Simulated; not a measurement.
## Kohn anomalies in TaAl2 in the C11b ordering

Does TaAl2 in the C11b ordering have a Kohn anomaly or a soft branch that a wide smearing hides? The first relaxation steps of the session are not shown, so no cell shown is the starting entry, unless a step says so.

Method: DFT PBE, scalar-relativistic, plane waves, PAW; PAW set soft_1.

The structure was built from a prototype and need not be the compound's stable phase.

**1. The cell after earlier relaxation steps**

Symmetry: I4/mmm, No. 139, tetragonal system. The conventional cell has a = 3.135 Å, b = 3.135 Å, c = 10.056 Å, α = 90.00°, β = 90.00°, γ = 90.00°. Nearest to Ta lie 8 Al at 2.81 Å and 4 Ta at 3.13 Å. Al has 4 Al at 2.72 Å and 4 Ta at 2.81 Å nearest. Farther neighbours are not listed.

**2. Relaxing tightly for phonons**

Residual forces and stress shift phonon frequencies, so the cell is relaxed again, with tight thresholds and the mesh and smearing of this input. Earlier relaxation steps are not shown.

Input file input.yaml:

```yaml
crystal:
  lattice:
    - [3.1345771538, 0.0, -1.609e-06]
    - [0.0, 3.1345771538, -1.609e-06]
    - [1.5672911578, 1.5672911578, 5.0280865429]
  atoms:
    - { symbol: Ta, position: [0.0, 0.0, 0.0] }
    - { symbol: Al, position: [0.6717161453, 0.6717161453, 0.6565677094] }
    - { symbol: Al, position: [0.3282838547, 0.3282838547, 0.3434322906] }
kpoints:
  mp_grid: { grid: [10, 10, 10] }
hamiltonian:
  xc: pbe
  pseudopotentials: { kind: paw, paw: { folder: soft_1 } }
scf:
  occupations: { method: methfessel_paxton, width: 0.2 }
output:
  forces: true
  stress: true
  eigenvalues: true
relax:
  adjacent_minimum: "off"
  f_tol: 0.001
  max_steps: 60
  cell: { stress_tol: 0.01 }
```

Run with:

```sh
dft run input.yaml --threads 4 --pin off --max-ram 12288MiB --backend cpu --events-out ev --progress --plain --runs-dir out
```

Numbers of over 12 decimals in the logs are rounded to 6 here.

The program printed:

```text
[the first part of the log is left out]
  E_vxc        = -292.322154  (∫ρ·V_xc dr)
  E_paw        = -9243.693186  (= ΣΔE_a)
  E_vpaw       = -110.246223  (= ΣTr[D̂ρ^β])
  E_aug_tail   = 0.000096  (compensation charges beyond the density's cutoff)
  E_ewald      = -1226.782940
  E_smearing   = 0.000475  (= −TS)
  E_closure    = 0.000000  (closes the sum)
  Σ components = -11008.432382   (vs F -11008.432382, Δ=0.00e0)
--- Forces (eV/Å), atoms counted from 1 ---
  atom   1  Ta     0.00000000    -0.00000000     0.00000000
  atom   2  Al    -0.00000000    -0.00000000    -0.00006395
  atom   3  Al     0.00000000     0.00000000     0.00006395
  max |Σ_I F_I| component: 1.36e-20 eV/Å
--- Stress (GPa, compression-positive) ---
        0.000370       0.000000      -0.000000
        0.000000       0.000370      -0.000000
       -0.000000      -0.000000       0.000056
  P = ⅓ Tr σ = 0.0003 GPa (0.003 kbar)
--- Band table (eV; the first three rows and the last of 102) ---
  k-point 0: bands = ["-55.7458", "-22.3060", "-22.0483", "-22.0483", "1.6844", "7.0295", "8.3321", "10.1543", "12.7965", "12.7965", "14.5917", "15.4334", "16.6855", "18.4792"]
  k-point 1: bands = ["-55.7458", "-22.3062", "-22.0483", "-22.0483", "1.7520", "6.5697", "8.7595", "10.1430", "12.8383", "12.8383", "14.5390", "15.4351", "16.7818", "17.8586"]
  k-point 2: bands = ["-55.7458", "-22.3066", "-22.0483", "-22.0483", "1.9515", "5.7826", "9.4359", "10.1139", "12.9575", "12.9575", "14.4405", "15.4396", "17.0580", "17.1031"]
  k-point 101: bands = ["-55.7150", "-22.3543", "-22.3543", "-22.2288", "7.1054", "8.3025", "8.5833", "9.5521", "10.8356", "11.4047", "11.5328", "13.7294", "15.3584", "15.9957"]
--- Relaxed structure (4 steps of the walk, 4 accepted, 1 SCFs on fresh bases) ---
  F+E_penalty+E_count = -11008.43238247 eV   max|allowed force component| = 6.395e-5 eV/Å   (the final SCF, on the basis selected at the relaxed cell)
  cell:  # Å, volume = 49.4020 Å³
    - [3.132622, -4.126894411669343e-13, -1.6079802311887298e-6]
    - [-4.1268944116680836e-13, 3.132622, -1.6079802311884846e-6]
    - [1.566314, 1.566314, 5.034176]
  atoms:
    - { symbol: Ta, position: [0, 0, 0] }
    - { symbol: Al, position: [0.671661, 0.671661, 0.656679] }
    - { symbol: Al, position: [0.328339, 0.328339, 0.343321] }
```

Wall time 3.6 s (4 threads of Intel Xeon Platinum 8559C (Emerald Rapids), shared host); peak memory 0.46 GiB; 13 s of CPU time.

Relaxation path:

```csv
step,energy less that of the first step (eV),largest force component (eV/Å),pressure (GPa),volume (Å³)
1,0.0000,0.0024,-0.01,49.40
2,0.0000,0.0008,0.03,49.39
3,0.0000,0.0003,-0.02,49.41
4,0.0000,0.0001,0.00,49.40
5,0.0000,0.0001,0.00,49.40
```

The log counts 1 steps on a newly chosen plane-wave basis, not all of them marked here; energy and pressure can jump at such steps.

| conventional cell, symmetrised | before | after | change |
| --- | --- | --- | --- |
| a (Å) | 3.135 | 3.133 | -0.1 % |
| b (Å) | 3.135 | 3.133 | -0.1 % |
| c (Å) | 10.056 | 10.068 | +0.1 % |
| volume (Å³/atom) | 16.47 | 16.47 | -0.0 % |

The relaxed structure:

```cif
data_structure
_symmetry_space_group_name_H-M 'P 1'
_symmetry_Int_Tables_number 1
_cell_length_a 3.1326
_cell_length_b 3.1326
_cell_length_c 5.5000
_cell_angle_alpha 73.454
_cell_angle_beta 73.454
_cell_angle_gamma 90.000
_cell_volume 49.40
loop_
_atom_site_label
_atom_site_type_symbol
_atom_site_fract_x
_atom_site_fract_y
_atom_site_fract_z
_atom_site_occupancy
Ta1 Ta 0.00000 0.00000 0.00000 1
Al2 Al 0.67166 0.67166 0.65668 1
Al3 Al 0.32834 0.32834 0.34332 1
```

This step gave:

```yaml
pressure: 2.66e-4 GPa
volume_per_atom: 16.47 Å³/atom
metallic_on_mesh: yes
gap_on_the_k_mesh: 0 eV
```

The largest force is now 6.4e-5 eV/Å and the largest stress component 3.7e-4 GPa, small enough for phonons.

**3. Wavevectors along a line: Fermi–Dirac smearing of 0.1 eV**

Each wavevector is solved by itself, so no interpolation smooths a dip of the branch.

Input file input.yaml:

```yaml
crystal:
  lattice:
    - [3.1326221744, 0.0, -1.608e-06]
    - [0.0, 3.1326221744, -1.608e-06]
    - [1.5663136713, 1.5663136713, 5.0341756811]
  atoms:
    - { symbol: Ta, position: [0.0, 0.0, 0.0] }
    - { symbol: Al, position: [0.6716605256, 0.6716605256, 0.6566789488] }
    - { symbol: Al, position: [0.3283394744, 0.3283394744, 0.3433210512] }
kpoints:
  mp_grid: { grid: [16, 16, 16] }
hamiltonian:
  xc: pbe
  pseudopotentials: { kind: paw, paw: { folder: soft_1 } }
scf:
  occupations: { method: fermi_dirac, width: 0.1 }
output:
  eigenvalues: true
phonons:
  method: dfpt
  qpoints:
    - [0, 0, 0]
    - [0.0625, 0.0625, 0.0625]
    - [0.1875, 0.1875, 0.1875]
    - [0.3125, 0.3125, 0.3125]
    - [0.4375, 0.4375, 0.4375]
```

The program printed:

```text
[...]
Crystal: 3 atoms, lattice volume = 49.402 Å³
Basis set: ecut = 420 eV, 957 PW (Γ), exchange–correlation on 80×80×80 points (8 copies of the dense FFT grid, shifted against one another)
Bands: 14, of which v1, the nominal top of the filled ones, is band 10 counted from 1 (9 counted from 0)
Symmetry: 16 space group operations
k-points: 349 of 4096
[...]
SCF iter   1: F=—  HF=-11008.709101 eV  |F-HF|=—  |Δ(HF+E_count)|=         —  Δρ=3.48e-2  dr2=6.63e-1  ethr=3.10e-3  ⟨swp⟩=5.1  Hψ=25209  notcnv=0
[...]
SCF iter   9: F=-11008.462534 eV  HF=-11008.462534 eV  |F-HF|=3.64e-12  |Δ(HF+E_count)|=  3.64e-12  Δρ=3.99e-8  dr2=5.48e-13  ethr=1.00e-12  ⟨swp⟩=5.1  Hψ=18100  notcnv=0
SCF 1 converged in 9 iterations: F = -11008.462534 eV  dr2 = 5.48e-13
[...]
NSCF: frozen V_eff on 349 k-points
[...]
DFPT response loops at q = (0, 0, 0) (fractional): preconditioner auto → Kerker (q_TF=auto, 2.327 Å⁻¹) (partly filled bands, converged f_vac=0.000); β = 1.00, the filter's whole step (`scf.mixing.beta` (0.50) is not read by the response loops under this deck's `scf.mixing.preconditioner`; to damp them name `kerker` or `kerker_dos`, under which they read `scf.mixing.beta`, and type it under 1.00, their step now; both keys bind the ground state too); Broyden in place of MSR1
[...]
SCF converged after 9 iterations
Free energy (F): -11008.462534 eV
[...]
Internal energy: -11008.396127 eV  (E = F + TS)
E sigma→0 (E₀):  -11008.429330 eV
Entropy (-TS):   -0.066407 eV (-22.136 meV/atom)
Fermi energy:    12.178133 eV
[...]
--- Band table (eV; the first three rows and the last of 349) ---
  k-point 0: bands = [... 6 lower, 8.3312, 10.1638, 12.8013, 12.8013, 14.5965, 15.4467, 16.6812, 18.4784]
  k-point 1: bands = [... 6 lower, 8.5292, 10.1592, 12.8179, 12.8179, 14.5742, 15.4474, 16.7191, 18.1486]
  k-point 2: bands = [... 6 lower, 8.9290, 10.1464, 12.8665, 12.8665, 14.5185, 15.4494, 16.8308, 17.6632]
  k-point 348: bands = [... 6 lower, 8.4292, 9.5222, 11.1827, 11.1827, 11.4869, 13.6106, 15.6921, 15.6921]
--- Phonons (Γ-DFPT): 4 representative perturbations + reference (Σ response iterations 12) ---
  ASR residual: 5.375e-4 → 0.000e0 eV/Å²; symmetrization residual: 1.018e-6 eV/Å²
  ASR residual per site (eV/Å²): 5.38e-4 1.33e-5 1.33e-5
  Γ frequencies (cm⁻¹): 0.00 0.00 0.00 208.65 208.65 249.36 283.46 283.46 323.03
  non-analytic LO–TO correction: not included (Born effective charges unavailable; polar crystals: no LO–TO splitting at Γ)
--- Phonons (arbitrary-q DFPT): 5 explicit q-points ---
  q = [0, 0, 0] (of the zone-centre solve; hermiticity 2.14e-7, symmetrization 3.00e-8): -0.00 0.00 0.00 208.65 208.65 249.36 283.46 283.46 323.03
  q = [0.0625, 0.0625, 0.0625] (4 solved perturbations in 12544 linear systems a pass and spin channel, the states on 4096 of 4096 k-point pairs; hermiticity 2.53e-7, symmetrization 1.45e-7): 13.20 34.88 36.86 204.66 209.06 236.63 284.96 290.85 325.45
[...]
sum rule: each row above includes the acoustic sum rule's correction from the zone centre's row sums; it moved no ω² by more than (0.90 cm⁻¹)²
```

Wall time 9.4 min (4 threads); peak memory 5.9 GiB.

The column dr2 measures how far the density is from self-consistency, as an energy; F and HF (Harris–Foulkes) agree once it is small.

Each wavevector solved by linear response. Frequency against |q| along the line; 7 of 9 lines:

```csv
|q| along the line (Å⁻¹),mode 1 (cm⁻¹),mode 2 (cm⁻¹),mode 3 (cm⁻¹),mode 4 (cm⁻¹),mode 5 (cm⁻¹),mode 6 (cm⁻¹),mode 7 (cm⁻¹)
0.000,0,0,0,209,209,249,283
0.177,13.2,34.9,36.9,205,209,237,285
0.532,-24.4,71.6,102,199,207,209,295
0.886,-79.3,-28.4,122,191,203,250,288
1.241,-80.4,-4.16,133,179,200,268,280
```

**4. Phonons along a line: Fermi–Dirac smearing of 0.25 eV**

Each wavevector is solved by itself, so no interpolation smooths a dip of the branch.

Changes to input.yaml since step 3:

```diff
@@ -15,3 +15,3 @@
 scf:
-  occupations: { method: fermi_dirac, width: 0.1 }
+  occupations: { method: fermi_dirac, width: 0.25 }
 output:
```

Wider smearing eases the sum over k-points of a metal but moves the result away from its zero-temperature value.

The program printed:

```text
band count auto-derived: 15 (N_el = 19.0; filled up to band 10; 14 by the electrons, moments and atoms)
[...]
Crystal: 3 atoms, lattice volume = 49.402 Å³
Basis set: ecut = 420 eV, 957 PW (Γ), exchange–correlation on 80×80×80 points (8 copies of the dense FFT grid, shifted against one another)
Bands: 15, of which v1, the nominal top of the filled ones, is band 10 counted from 1 (9 counted from 0)
Symmetry: 16 space group operations
k-points: 349 of 4096
[...]
SCF iter   1: F=—  HF=-11008.874213 eV  |F-HF|=—  |Δ(HF+E_count)|=         —  Δρ=3.37e-2  dr2=6.51e-1  ethr=3.10e-3  ⟨swp⟩=5.1  Hψ=26559  notcnv=0
[...]
SCF iter   9: F=-11008.630235 eV  HF=-11008.630235 eV  |F-HF|=3.64e-12  |Δ(HF+E_count)|=    0.00e0  Δρ=4.43e-8  dr2=7.93e-13  ethr=1.00e-12  ⟨swp⟩=5.1  Hψ=19293  notcnv=0
the search or the solves at the SCF's close seem to have found levels that the self-consistency loop had missed (the run counts 2). By its estimate they hold 1.75e-12 electrons. The energies and the density leave them out; if the run goes on with those levels, later outputs use occupations computed again with them
SCF 1 converged in 9 iterations: F = -11008.630235 eV  dr2 = 7.93e-13
[...]
WARN: eigensolver did not converge in 5 slots of this pass, the one above among them; of largest residual over every band (k=17): 1 band(s) unlocked (lowest unlocked band 14, counted from 0; max residual 2.88e-5 eV among the unlocked bands, 2.88e-5 eV over every band); of lowest unlocked band (k=17): band 14
[...]
SCF converged after 9 iterations
Free energy (F): -11008.630235 eV
[...]
Internal energy: -11008.242323 eV  (E = F + TS)
E sigma→0 (E₀):  -11008.436279 eV
Entropy (-TS):   -0.387911 eV (-129.304 meV/atom)
Fermi energy:    12.165935 eV
[...]
--- Band table (eV; the first three rows and the last of 349) ---
  k-point 0: bands = [... 6 lower, 8.3295, 10.1961, 12.8155, 12.8155, 14.6083, 15.4888, 16.6655, 18.4713, ... 1 higher]
  k-point 1: bands = [... 6 lower, 8.5299, 10.1915, 12.8322, 12.8322, 14.5855, 15.4895, 16.7035, 18.1444, ... 1 higher]
  k-point 2: bands = [... 6 lower, 8.9328, 10.1784, 12.8814, 12.8814, 14.5284, 15.4915, 16.8155, 17.6590, ... 1 higher]
  k-point 348: bands = [... 6 lower, 8.4250, 9.5105, 11.1881, 11.1881, 11.4707, 13.6155, 15.7003, 15.7003, ... 1 higher]
[...]
ASR residual: 1.947e-3 → 0.000e0 eV/Å²; symmetrization residual: 1.198e-6 eV/Å²
  ASR residual per site (eV/Å²): 1.95e-3 1.42e-5 1.42e-5
  Γ frequencies (cm⁻¹): 0.00 0.00 0.00 210.05 210.05 242.84 285.80 285.80 321.28
[...]
--- Phonons (arbitrary-q DFPT): 5 explicit q-points ---
[...]
```

The job ended after 11 min (4 threads; peak memory 5.7 GiB).

Each wavevector solved by linear response. Frequency against |q| along the line; 7 of 9 lines:

```
|q| along the line (Å⁻¹)  mode 1 (cm⁻¹)  mode 2 (cm⁻¹)  mode 3 (cm⁻¹)  mode 4 (cm⁻¹)  mode 5 (cm⁻¹)  mode 6 (cm⁻¹)  mode 7 (cm⁻¹)
                   0.000              0              0              0            210            210            243            286
                   0.177           4.01           36.6           38.9            207            210            233            287
                   0.532          -36.2           80.5            100            198            210            210            298
                   0.886          -71.4           53.7            120            193            205            251            289
                   1.241          -71.8           46.7            131            180            201            268            279
```

Against step 3 (now smearing width 0.25 eV), the free energy moves by -55.9 meV an atom.

(Continued in part 2 of 2.)

[Logs are printed without paths, hosts, clocks, repeated set-up lines and the standing remarks that a program may print on its own settings, such as how far it seeks lower states.]

[Hosts, paths, dates, database ids (printed as entryN), source tags and the programs' standing remarks are cut or masked in the printed files.]
